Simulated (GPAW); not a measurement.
# Core-hole calculation of the N K edge in wurtzite (GaN)₁₋ₓ(InN)ₓ at x = 0.5, part 2 of 3

What does the N K edge look like in wurtzite (GaN)₁₋ₓ(InN)ₓ at x = 0.5?

GPAW 26.7.0; X-ray absorption from dipole matrix elements to empty bands, plane-wave PAW LDA.

So far. Step 3 (Ground state of the crystal): The mesh shows a gap of 0.45 eV. The excited electron is kept all the same, so that all members of the series, with or without a gap, are treated alike.

### Step 5. Spectrum with XCH, N atom 4

The holes are 5.4 Å apart. In GPAW the data set carries the hole's charge, so charge=0 means a charged cell and charge=-1 a neutral one. The excited electron is kept in the cell, where it fills the lowest empty states and screens the hole. After the field has converged, empty bands are computed with the density fixed and the dipole matrix elements are summed.

The absorber has 1 Ga at 1.94 Å, 1 Ga at 1.96 Å and 2 In at 2.11 Å (distorted tetrahedral).

The input, xas.py:

```python
import numpy as np
from ase import Atoms
from ase.parallel import parprint, paropen
from gpaw import GPAW, PW, FermiDirac, Mixer, MixerDif, setup_paths
from gpaw.test import gen
setup_paths.insert(0, '.')
gen('N', name='fch1s', xcname='LDA', corehole=(1, 0, 1), write_xml=True)
from gpaw.mpi import world
world.barrier()

atoms = Atoms('GaNGaNGaNInNInNInNGaNInN',
    cell=[[6.734, 0, 0],
     [0, 5.831815, 0],
     [0, 0, 5.444]],
    scaled_positions=[[0.9995705, 0.0064749, 0.9996059],
     [0.9999579, 0.3288882, 0.1334228],
     [0.0002196, 0.332219, 0.5030895],
     [0.9998197, 0.0245064, 0.6401847],
     [0.2396896, 0.4988431, 0.9996652],
     [0.2320154, 0.8242788, 0.1062433],
     [0.2390201, 0.8300207, 0.5003221],
     [0.2328078, 0.4898046, 0.6379603],
     [0.4994885, 0.0002, 0.0014318],
     [0.4999143, 0.3604454, 0.1048353],
     [0.5002392, 0.3417006, 0.5018953],
     [0.4997996, 0.9954619, 0.6107038],
     [0.7601038, 0.4988225, 0.9997695],
     [0.7670996, 0.824435, 0.1061805],
     [0.7605712, 0.8299533, 0.5002841],
     [0.7675397, 0.4898968, 0.6381945]],
    pbc=True)
atoms.calc = calc = GPAW(legacy_gpaw=True, mode=PW(500, force_complex_dtype=True), xc='LDA', setups={3: 'fch1s'},
    kpts={'size': (3, 3, 3), 'gamma': True}, occupations=FermiDirac(0.04),
    charge=-1, mixer=Mixer(0.1, 5, 50), maxiter=150,
    convergence={'density': 0.0001, 'eigenstates': 1e-6}, txt='scf.txt')
energy = atoms.get_potential_energy() + calc.get_reference_energy()
ef = calc.get_fermi_level()
out = dict(energy=energy, fermi=ef, forces=atoms.get_forces().tolist())
parprint(f'all-electron energy {energy:.4f} eV, Fermi level {ef:.4f} eV')
ev = np.array([[calc.get_eigenvalues(k, s) for k in range(len(calc.get_ibz_k_points()))] for s in range(calc.get_number_of_spins())])
out['homo'], out['lumo'], out['counts'] = ev[ev < ef].max(), ev[ev > ef].min(), sorted(set((ev < ef).sum((0, 2)).tolist()))
out['filled'] = (ev[:, 0] < ef).sum(1).tolist()

from ase.units import Ha
from gpaw.xas import dipole_matrix_elements
nb = int(calc.get_number_of_electrons() / 2) + 111
top, nb = nb, nb + 8 + nb // 12
nscf = calc.fixed_density(kpts={'size': (4, 4, 4), 'gamma': True}, nbands=nb,
    convergence={'bands': top, 'eigenstates': 5e-3}, maxiter=60, txt='nscf.txt')
cell = atoms.cell.array
ops = [cell.T @ U.T @ np.linalg.inv(cell.T) for U in nscf.wfs.kd.symmetry.op_scc]
filled = [52]  # bands filled in the ground state, by spin
E = np.arange(-6, 30, 0.1)
fwhm = np.interp(E, [4, 25], [0.9, 3.5])
Y, X, zero, highest = 0, 0, 1e9, 1e9
for spin in range(nscf.get_number_of_spins()):
    wfs = nscf.wfs
    mine = wfs.bd.get_slice()  # this rank's bands
    A = dipole_matrix_elements(wfs.setups[3])
    eps = np.zeros((wfs.kd.nibzkpts, nb))
    d = np.zeros((3, A.shape[1], wfs.kd.nibzkpts, nb), complex)
    for kpt in wfs.kpt_u:
        if kpt.s == spin and 3 in kpt.P_ani:
            eps[kpt.k, mine] = kpt.eps_n * Ha
            d[:, :, kpt.k, mine] = (kpt.weight * wfs.nspins / 2) ** 0.5 * np.inner(A, kpt.P_ani[3])
    world.sum(eps)
    world.sum(d)
    T = np.einsum('amkn,bmkn->abkn', d, d.conj()).real
    T = sum(np.einsum('ai,ijkn,bj->abkn', R, T, R) for R in ops) / len(ops)
    empty = np.ones_like(eps, bool) & (np.arange(nb) >= filled[spin])
    zero, highest = min(zero, eps[empty].min()), min(highest, eps[:, top - 1].min())
    lines = [(eps, T, empty)] if spin == 0 else lines + [(eps, T, empty)]
for eps, T, empty in lines:
    f = np.einsum('aakn->akn', T).reshape(3, -1)
    x = eps.ravel() - zero
    w = np.interp(x, E, fwhm) / 2.35482
    g = np.exp(-0.5 * ((E[:, None] - x) / w) ** 2) / (w * (2 * np.pi) ** 0.5)
    Y = Y + (f * empty.ravel()) @ g.T
    X = X + (f * ~empty.ravel()) @ g.T
out.update(E=E.round(2).tolist(), xas=Y.tolist(), xes=X.tolist(), zero=zero, valid=highest - zero, nk=len(eps), nb=nb)
for i in range(0, len(E), 10):
    parprint(f'{E[i]:7.2f}', *(f'{v:10.3e}' for v in Y[:, i]))
import json
with paropen('out.json', 'w') as f:
    json.dump(out, f)
```

The run is started by

```bash
$ OMP_NUM_THREADS=1 mpirun -n 4 gpaw python xas.py
```

Numbers of over 12 decimals in the logs are rounded to 6 here.

What it wrote:

```text
Input parameters:
  charge: -1
  convergence: {density: 0.0001,
                eigenstates: 1e-06}
  kpts: {gamma: True,
         size: (3, 3, 3)}
  maxiter: 150
  mixer: {backend: pulay,
          beta: 0.1,
          method: separate,
          nmaxold: 5,
          weight: 50}
  mode: {ecut: 500.0,
         force_complex_dtype: True,
         name: pw}
  occupations: {fixmagmom: False,
                name: fermi-dirac,
                width: 0.04}
  setups: {3: fch1s}

Initialize ...

[... PAW data sets ...]

Reference energy: -861919.641399  # eV

Spin-paired calculation

[... convergence settings ...]
Symmetries present (total): 1
  [... symmetry matrices ...]

27 k-points: 3 x 3 x 3 Monkhorst-Pack grid
14 k-points in the irreducible part of the Brillouin zone
       k-points in crystal coordinates                weights
   0:     0.00000000    0.00000000    0.00000000          1/27
   1:     0.00000000    0.00000000    0.33333333          2/27
   2:     0.00000000    0.33333333   -0.33333333          2/27
   3:     0.00000000    0.33333333    0.00000000          2/27
   4:     0.00000000    0.33333333    0.33333333          2/27
   5:     0.33333333   -0.33333333   -0.33333333          2/27
   6:     0.33333333   -0.33333333    0.00000000          2/27
   7:     0.33333333   -0.33333333    0.33333333          2/27
   8:     0.33333333    0.00000000   -0.33333333          2/27
   9:     0.33333333    0.00000000    0.00000000          2/27
          ...
  13:     0.33333333    0.33333333    0.33333333          2/27

Wave functions: Plane wave expansion
  Cutoff energy: 500.000 eV
  Number of coefficients (min, max): 5407, 5454
  Pulay-stress correction: 0.000000 eV/Ang^3 (de/decut=0.000000)
  Using FFTW library
  Wavefunction extrapolation:
    Improved wavefunction reuse through dual PAW basis

Occupation numbers: Fermi-Dirac:
  width: 0.0400  # eV

Eigensolver
   Davidson(niter=2)

Densities:
  Coarse grid: 35*32*30 grid
  Fine grid: 70*64*60 grid
  Total Charge: 0.000000

Density mixing:
  Method: separate
  Backend: pulay
  Linear mixing parameter: 0.1
  old densities: 5
  Width of damping distribution: 1.1
  Damping of long wavelength oscillations: 50

[... Hamiltonian set-up ...]
Number of atoms: 16
Number of atomic orbitals: 84
Number of bands in calculation: 67
Number of valence electrons: 105
Bands to converge: occupied

... initialized

Initializing position-dependent things.

Density initialized from atomic densities
Creating initial wave functions:
  67 bands from LCAO basis set

Positions:
   0 Ga     6.731108    0.037760    5.441855    ( 0.0000,  0.0000,  0.0000)
   1 N      6.733716    1.918015    0.726354    ( 0.0000,  0.0000,  0.0000)
   2 Ga     0.001479    1.937440    2.738819    ( 0.0000,  0.0000,  0.0000)
   3 N      6.732786    0.142917    3.485166    ( 0.0000,  0.0000,  0.0000)
   4 Ga     1.614070    2.909161    5.442177    ( 0.0000,  0.0000,  0.0000)
   5 N      1.562392    4.807041    0.578389    ( 0.0000,  0.0000,  0.0000)
   6 In     1.609561    4.840527    2.723754    ( 0.0000,  0.0000,  0.0000)
[...]
13 N      5.165649    4.807952    0.578047    ( 0.0000,  0.0000,  0.0000)
  14 In     5.121686    4.840134    2.723547    ( 0.0000,  0.0000,  0.0000)
  15 N      5.168612    2.856988    3.474331    ( 0.0000,  0.0000,  0.0000)

Unit cell:
           periodic     x           y           z      points  spacing
  1. axis:    yes    6.734000    0.000000    0.000000    35     0.1924
  2. axis:    yes    0.000000    5.831815    0.000000    32     0.1822
  3. axis:    yes    0.000000    0.000000    5.444000    30     0.1815

  Lengths:   6.734000   5.831815   5.444000
  Angles:   90.000000  90.000000  90.000000

Effective grid spacing dv^(1/3) = 0.1853

iter:   1  -136.145990
iter:   2  -126.432991   -0.98  -0.81
iter:   3  -116.293625   -0.35  -0.91
iter:   4  -116.162437   -1.86  -1.29
iter:   5  -116.384342   -1.68  -1.33
iter:   6  -115.785827   -1.41  -1.73
iter:   7  -115.672333   -2.55  -1.96
iter:   8  -115.669270   -3.53  -2.43
iter:   9  -115.666143c  -4.05  -2.55
iter:  10  -115.666016c  -3.88  -2.80
iter:  11  -115.665132c  -4.48  -2.95
iter:  12  -115.665053c  -5.66  -3.18
iter:  13  -115.664966c  -5.52  -3.27
iter:  14  -115.664945c  -6.28c -3.63
iter:  15  -115.664942c  -6.51c -3.99
iter:  16  -115.664940c  -7.68c -4.17c

Converged after 16 iterations.

Dipole moment: (0.158071, -1.462665, -7.625842) |e|*Ang

Energy contributions relative to reference atoms: (reference = -861919.641399)

Kinetic:       +204.859982
Potential:     -181.803805
External:        +0.000000
XC:            -138.376207
Entropy (-ST):   -0.013035
Local:           -0.338393
SIC:             +0.000000
--------------------------
Free energy:   -115.671458
Extrapolated:  -115.664940

Showing only first 2 kpts
 Kpt  Band  Eigenvalues  Occupancy
  0    50      6.00780    2.00000
  0    51      6.07736    2.00000
  0    52      6.54267    2.00000
  0    53      9.25241    0.00056

  1    50      5.78711    2.00000
  1    51      5.88162    2.00000
  1    52      8.34571    2.00000
[...]
Fermi level: 8.92535

No gap
No difference between direct/indirect transitions

Forces in eV/Ang:
  0 Ga    0.00540   -0.13359    1.31660
  1 N    -0.00404   -0.39819   -0.12595
  2 Ga   -0.01315    1.29223   -0.43490
  3 N     0.00114    0.51914    0.44875
  4 Ga    0.25140   -0.10444    0.17002
  5 N    -0.35175    0.22307   -0.30971
  6 In    0.81674   -0.63901   -0.49830
[...]
13 N     0.35882    0.21454   -0.30705
 14 In   -0.81403   -0.63143   -0.49536
 15 N     0.41643   -0.28874    0.05780
Scalar-relativistic atomic LDA calculation for N (Nitrogen, Z=7)
Core hole in 1s state (1s occupation: 1.0)
300 radial gridpoints.
|------------------------------------------------|
|------------------------------------------------|
[... the atom generator's iteration count ...]

Energy contributions:
-------------------------
Kinetic:      +38.530757
XC:            -4.452581
Potential:    -72.816894
-------------------------
Total:        -38.738717

state      eigenvalue         ekin         rmax
-----------------------------------------------
1s^1.0 :   -16.643762    23.347388        0.145
2s^2.0 :    -1.332146     3.154276        0.915
2p^3.0 :    -0.925852     2.958273        0.782
-----------------------------------------------
(units: Bohr and Hartree)

Generating PAW setup
Kinetic energy of the core from tauc = 23.362075
Cutoffs:
rc(s)=1.140
rc(p)=1.000
rc(d)=1.090
rc(vbar)=1.120
rc(comp)=1.090
rc(nct)=1.140

Kinetic energy of the core states: 23.347388
Charge: 1.0
Core electrons: 1.0
Valence electrons: 5.0
Pseudo-core charge: 0.003881
Shape function alpha=8.417
Pseudo-electron charge 4.904142
state    eigenvalue         norm
--------------------------------
2s(2) :    -1.332146     1.098259
*s    :    -0.332146
2p(3) :    -0.925852     0.901248
*p    :     0.074148
*d    :     0.000000
--------------------------------

Diagonalizing with gridspacing h=0.050

state   all-electron     PAW
-------------------------------
2s:      -1.332146    -1.333594
2p:      -0.925852    -0.929974
*d:                   -0.063788
*f:                   -0.013854
-------------------------------
all-electron energy -862035.3063 eV, Fermi level 8.9253 eV
[...]
27.00  9.741e-05  1.056e-04  7.697e-05
  28.00  9.754e-05  1.021e-04  7.575e-05
  29.00  9.454e-05  9.135e-05  7.439e-05
```

Run time: 3.2 min. Hardware: 4 MPI ranks of Arm Neoverse V1, shared host; peak memory 0.58 GiB.

The N K spectrum, N atom 4, excited-electron core hole (neutral cell) (energy from the bottom of the conduction band, which holds the excited electron; intensity scaled to a mean of 1 over the first 20 eV):

```tsv
E (eV)	isotropic	ε ∥ x	ε ∥ y	ε ∥ z
-2.0	0.00	0.00	0.00	0.00
-1.0	0.00	0.00	0.00	0.00
0.0	0.00	0.00	0.00	0.00
1.0	0.07	0.08	0.08	0.04
2.0	0.36	0.37	0.36	0.35
3.0	1.10	1.00	1.09	1.22
4.0	1.73	1.87	1.54	1.78
5.0	2.19	2.14	1.86	2.58
6.0	2.99	3.01	3.05	2.91
7.0	2.15	1.49	2.65	2.30
8.0	1.50	0.98	1.72	1.81
9.0	1.18	1.16	1.09	1.29
10.0	1.01	1.24	1.09	0.71
11.0	0.92	1.01	1.18	0.56
12.0	0.68	0.71	0.71	0.62
13.0	0.52	0.50	0.38	0.68
14.0	0.41	0.35	0.28	0.60
15.0	0.39	0.32	0.32	0.53
16.0	0.47	0.38	0.46	0.56
17.0	0.55	0.43	0.57	0.66
18.0	0.62	0.50	0.63	0.73
19.0	0.69	0.59	0.73	0.75
20.0	0.80	0.69	0.90	0.81
21.0	0.95	0.82	1.06	0.98
22.0	1.07	0.93	1.10	1.17
23.0	1.06	0.94	1.02	1.20
24.0	0.95	0.88	0.92	1.05
25.0	0.85	0.83	0.87	0.84
26.0	0.80	0.81	0.87	0.70
27.0	0.78	0.82	0.88	0.64
```

Main maxima below 24 eV (height): 6.1 eV (3.00) and 22.4 eV (1.08). A K edge sees empty p states on the absorber.

The total-energy difference is 401.77 eV. One term is added: -7.76 eV, since the hole is spin-paired here and a spin-polarised one costs that much less in the free atom (computed apart). The photon energy is then 394.01 eV. The functional leaves an error in such absolute values: in the free atom LDA prices this hole 3.5 eV below PBE (computed apart), and PBE is itself good to a few eV.

### Step 6. Cell without a hole, the energy reference

The absorbing element, whose data set is made anew, changes for the next run, so it gets a reference energy of its own.

The input, scf.py:

```python
import numpy as np
from ase import Atoms
from ase.parallel import parprint, paropen
from gpaw import GPAW, PW, FermiDirac, Mixer, MixerDif, setup_paths
from gpaw.test import gen
setup_paths.insert(0, '.')
gen('Ga', name='nch1s', xcname='LDA', corehole=(1, 0, 0), write_xml=True)
from gpaw.mpi import world
world.barrier()

atoms = Atoms('GaNGaNGaNInNInNInNGaNInN',
    cell=[[6.734, 0, 0],
     [0, 5.831815, 0],
     [0, 0, 5.444]],
    scaled_positions=[[0.9995705, 0.0064749, 0.9996059],
     [0.9999579, 0.3288882, 0.1334228],
     [0.0002196, 0.332219, 0.5030895],
     [0.9998197, 0.0245064, 0.6401847],
     [0.2396896, 0.4988431, 0.9996652],
     [0.2320154, 0.8242788, 0.1062433],
     [0.2390201, 0.8300207, 0.5003221],
     [0.2328078, 0.4898046, 0.6379603],
     [0.4994885, 0.0002, 0.0014318],
     [0.4999143, 0.3604454, 0.1048353],
     [0.5002392, 0.3417006, 0.5018953],
     [0.4997996, 0.9954619, 0.6107038],
     [0.7601038, 0.4988225, 0.9997695],
     [0.7670996, 0.824435, 0.1061805],
     [0.7605712, 0.8299533, 0.5002841],
     [0.7675397, 0.4898968, 0.6381945]],
    pbc=True)
atoms.calc = calc = GPAW(legacy_gpaw=True, mode=PW(500, force_complex_dtype=True), xc='LDA', setups={0: 'nch1s'},
    kpts={'size': (3, 3, 3), 'gamma': True}, occupations=FermiDirac(0.02),
    charge=0, mixer=Mixer(0.1, 5, 50), maxiter=150,
    convergence={'density': 0.0001, 'eigenstates': 1e-6}, txt='scf.txt')
energy = atoms.get_potential_energy() + calc.get_reference_energy()
ef = calc.get_fermi_level()
out = dict(energy=energy, fermi=ef, forces=atoms.get_forces().tolist())
parprint(f'all-electron energy {energy:.4f} eV, Fermi level {ef:.4f} eV')
ev = np.array([[calc.get_eigenvalues(k, s) for k in range(len(calc.get_ibz_k_points()))] for s in range(calc.get_number_of_spins())])
out['homo'], out['lumo'], out['counts'] = ev[ev < ef].max(), ev[ev > ef].min(), sorted(set((ev < ef).sum((0, 2)).tolist()))
out['filled'] = (ev[:, 0] < ef).sum(1).tolist()
import json
with paropen('out.json', 'w') as f:
    json.dump(out, f)
```

The run is started by

```bash
$ OMP_NUM_THREADS=1 mpirun -n 4 gpaw python scf.py
```

What it wrote:

```text
Input parameters:
  convergence: {density: 0.0001,
                eigenstates: 1e-06}
  kpts: {gamma: True,
         size: (3, 3, 3)}
  maxiter: 150
  mixer: {backend: pulay,
          beta: 0.1,
          method: separate,
          nmaxold: 5,
          weight: 50}
  mode: {ecut: 500.0,
         force_complex_dtype: True,
         name: pw}
  occupations: {fixmagmom: False,
                name: fermi-dirac,
[...]
4s(2) :    -0.336865     1.140380
*s    :     0.663135
4p(1) :    -0.100461     1.012264
*p    :     0.899539
*d    :     0.000000
--------------------------------

Diagonalizing with gridspacing h=0.050

state   all-electron     PAW
-------------------------------
4s:      -0.336865    -0.337024
4p:      -0.100461    -0.100552
*d:                    0.030615
*f:                    0.065359
-------------------------------
all-electron energy -862437.0723 eV, Fermi level 6.5434 eV
[key lines of the parts left out:]
Converged after 15 iterations.
Dipole moment: (0.146744, -0.705195, -7.786103) |e|*Ang
Free energy:   -100.690630
Fermi level: 6.54337
```

Run time: 45 s. Hardware: 4 MPI ranks; peak memory 0.31 GiB.

Reference energy: -862437.072 eV with the cores included.

[end of part 2 of 3]

[Banner, clock and machine lines of the logs are left out without a mark of their own.]

[Logs are printed without paths, hosts, clocks, repeated set-up lines and the standing remarks that a program may print on its own settings, such as how far it seeks lower states.]

[Hosts, paths, dates, database ids (printed as entryN), source tags and the programs' standing remarks are cut or masked in the printed files.]

[Lists of maxima count a maximum above −3 eV only where it reaches 4 % of the highest in the window and stands out from its surroundings by 2 % of it (1.5 % where it reaches 55 %); shoulders and weaker maxima are passed over, and of the rest the first, up to two pre-edge ones and the few strongest are named.]
